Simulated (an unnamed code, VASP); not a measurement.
# GaF in two plane-wave programs, part 2 of 2

Wanted: the spread between two codes on one cell, functional and k mesh. The cell is generated by rule, not measured, and may not be a known phase. The structure shown is the end of the unnamed-code relaxation below.

VASP 6.6.1 and the unnamed code.

So far. Step 3 (VASP: single point, PBE, pair 1): The run ends at a pressure of -0.73 GPa.

### Step 6. VASP: single point, PBE, pair 2 (continued)

Level of this step: PBE; plane waves and PAW (Ga_d, F); invented cell (VASP).

Numbers of over 12 decimals in the logs are rounded to 6 here.

From OUTCAR (step 6):

```text
  Total        0.0846783      0.0846783      0.0814679      0.0000000      0.0000000      0.0000000
  in kB        3.7584631      3.7584631      3.6159728      0.0000000      0.0000000      0.0000000
  external PRESSURE =       3.7109664 kB  Pullay stress =       0.0000000 kB

 POSITION                                       TOTAL-FORCE (eV/Angst)
 -----------------------------------------------------------------------------------
      0.00000      0.00000      0.00000         0.000000     -0.000000      0.000000
      0.00000      0.00000      2.62446        -0.000000      0.000000     -0.000000
 -----------------------------------------------------------------------------------
    total drift:                                0.000000     -0.000000      0.000000

  FREE ENERGIE OF THE ION-ELECTRON SYSTEM (eV)
  ---------------------------------------------------
  free  energy   TOTEN  =        -7.5619802913 eV

  energy  without entropy=       -7.5619802913  energy(sigma->0) =       -7.56198029

[... 1 part as in an earlier step ...]

[... 2 further parts left out ...]
[key lines of the parts left out:]
E-fermi :   2.1837
```

The run ends at a pressure of 0.37 GPa.

### Step 7. Comparison

The two programs side by side:

| quantity | unnamed code | VASP | difference |
| --- | --- | --- | --- |
| pressure (GPa) | 0.57 | 0.37 | +0.20 |
| gap on the k mesh (eV) | 1.355 | 1.348 | +0.007 |

A gap on the mesh is an upper bound, since the band edges may lie between its points.

### Step 8. The unnamed code: relaxation, PBE

This run makes the geometry at which the two programs are then compared. The cell compared in this pair holds 37.75 Å³, against 36.10 Å³ for the pair before.

The structure compared here is the end of the unnamed-code relaxation.

input.yaml

```yaml
crystal:
  lattice:
    - [-1.882146589, 1.882146589, 2.6638286173]
    - [1.882146589, -1.882146589, 2.6638286173]
    - [1.882146589, 1.882146589, -2.6638286173]
  atoms:
    - { symbol: Ga, position: [0.0, 0.0, 0.0] }
    - { symbol: F, position: [0.5, 0.5, 0.0] }
kpoints:
  mp_grid: { grid: [12, 12, 12] }
hamiltonian:
  xc: pbe
scf:
  occupations: { method: fixed }
output:
  forces: true
  stress: true
  eigenvalues: true
relax:
  adjacent_minimum: "off"
  f_tol: 0.001
  max_steps: 60
  cell: { stress_tol: 0.01, fix: [volume] }
```

On the command line:

```console
> dft run input.yaml --threads 4 --pin off --max-ram 8192MiB --backend cpu --events-out ev --progress --plain --runs-dir out
```

Output:

```text
[...]
Crystal: 2 atoms, lattice volume = 37.746 Å³
Basis set: ecut = 420 eV, 725 PW (Γ), exchange–correlation on 54×54×54 points (8 copies of the dense FFT grid, shifted against one another)
Bands: 14, of which v1, the nominal top of the filled ones, is band 10 counted from 1 (9 counted from 0)
Symmetry: 16 space group operations
[...]
k-points: 163 of 1728
[...]
k-point 162: bands = [... 6 lower, -0.5796, 0.2839, 0.2839, 1.5571, 7.4849, 10.1522, 10.1522, 11.6731]
--- Relaxed structure (1 steps of the walk, 1 accepted, 1 SCFs on fresh bases) ---
[...]
cell:  # Å, volume = 37.7462 Å³
    - [-1.882146589, 1.882146589, 2.6638286173]
    - [1.882146589, -1.882146589, 2.6638286173]
    - [1.882146589, 1.882146589, -2.6638286173]
  atoms:
    - { symbol: Ga, position: [0.0, 0.0, 0.0] }
    - { symbol: F, position: [0.500000, 0.500000, 0.0] }
[key lines of the parts left out:]
SCF converged after 6 iterations
Free energy (F): -4591.420395 eV
Fermi energy:    3.809211 eV
P = ⅓ Tr σ = -1.0121 GPa (-10.121 kbar)
```

Run time: 3 s. Hardware: 4 threads of Arm Neoverse V1, shared host; peak memory 0.39 GiB.

### Step 9. VASP: single point, PBE, pair 3

The same cell, functional and mesh now go to VASP, with its own data sets.

INCAR

```
SYSTEM = GaF
PREC = Accurate
ENCUT = 600
EDIFF = 1E-06
NELM = 120
ISMEAR = 0
SIGMA = 0.01
LREAL = .FALSE.
ALGO = Normal
GGA = PE
NBANDS = 16
LORBIT = 11
LWAVE = .FALSE.
LCHARG = .FALSE.
ISIF = 2
LASPH = .TRUE.
GGA_COMPAT = .FALSE.
EFERMI = MIDGAP
```

POSCAR

```
GaF
1.0
   -1.8821465890      1.8821465890      2.6638286173
    1.8821465890     -1.8821465890      2.6638286173
    1.8821465890      1.8821465890     -2.6638286173
Ga F
1 1
Direct
    0.0000000000      0.0000000000      0.0000000000
    0.5000000000      0.5000000000      0.0000000000
```

KPOINTS

```
Automatic mesh
0
Gamma
12 12 12
0 0 0
```

Potentials, in the order of the species: Ga_d and F (PBE family, release 64).

On the command line:

```console
> mpirun -np 1 vasp_std
```

Output:

```text
[... set-up lines as in an earlier step ...]
 entering main loop
       N       E                     dE             d eps       ncg     rms          rms(c)
DAV:   1     0.138435518382E+03    0.13844E+03   -0.11611E+04  5456   0.209E+03
DAV:   2     0.356682510980E+01   -0.13487E+03   -0.12782E+03  5928   0.402E+02
DAV:   3    -0.848630107567E+01   -0.12053E+02   -0.12025E+02  5936   0.976E+01
DAV:   4    -0.867849941051E+01   -0.19220E+00   -0.19218E+00  6744   0.131E+01
[...]
DAV:  10    -0.755979957309E+01   -0.60602E-03   -0.57929E-04  5456   0.199E-01    0.339E-02
DAV:  11    -0.755978155093E+01    0.18022E-04   -0.30240E-05  6528   0.421E-02    0.141E-02
DAV:  12    -0.755978248868E+01   -0.93776E-06   -0.56343E-06  5768   0.179E-02
   1 F= -.75597825E+01 E0= -.75597825E+01  d E =0.000000E+00
```

OUTCAR, selected parts (step 9):

```text
  Total       -0.2855838     -0.2855838     -0.2872972      0.0000000      0.0000000      0.0000000
  in kB      -12.1219087    -12.1219087    -12.1946370      0.0000000      0.0000000      0.0000000
  external PRESSURE =     -12.1461514 kB  Pullay stress =       0.0000000 kB

 POSITION                                       TOTAL-FORCE (eV/Angst)
 -----------------------------------------------------------------------------------
      0.00000      0.00000      0.00000         0.000000      0.000000      0.000000
      0.00000      0.00000      2.66383        -0.000000     -0.000000     -0.000000
 -----------------------------------------------------------------------------------
    total drift:                                0.000000     -0.000000      0.000000

  FREE ENERGIE OF THE ION-ELECTRON SYSTEM (eV)
  ---------------------------------------------------
  free  energy   TOTEN  =        -7.5597824887 eV

  energy  without entropy=       -7.5597824887  energy(sigma->0) =       -7.55978249

[... 1 part as in an earlier step ...]

[... 2 further parts left out ...]
[key lines of the parts left out:]
E-fermi :   1.8185
```

The run ends at a pressure of -1.21 GPa.

### Step 10. Side by side

The two programs side by side:

```
              quantity  unnamed  VASP  difference
        pressure (GPa)   -1.01  -1.21       +0.20
gap on the k mesh (eV)   1.532  1.526      +0.006
```

A gap on the mesh is an upper bound, since the band edges may lie between its points.

### Step 11. Summary of results

```json
{"difference in gap on the k mesh (single point, PBE, pair 1)": "0.0059 eV", "difference in gap on the k mesh (single point, PBE, pair 2)": "0.0065 eV", "difference in gap on the k mesh (single point, PBE, pair 3)": "0.0060 eV"}
```

What this shows: The difference in gap on the k mesh is 0.0065 eV (single point, PBE, pair 2), within the 0.08 eV picked in this series as the mark of a large difference. 2 further pairs of this series are not shown here. Such differences can come from data sets, numerical settings and the points named under the comparisons, not from the functional's error against experiment.

[Lines on the potential files, build, host, timing and source positions are cut from VASP's logs without a mark.]

[Logs are printed without paths, hosts, clocks, repeated set-up lines and the standing remarks that a program may print on its own settings, such as how far it seeks lower states.]

[Hosts, paths, dates, database ids (printed as entryN), source tags and the programs' standing remarks are cut or masked in the printed files.]

[VASP runs that did not converge can be left out without a line of their own.]
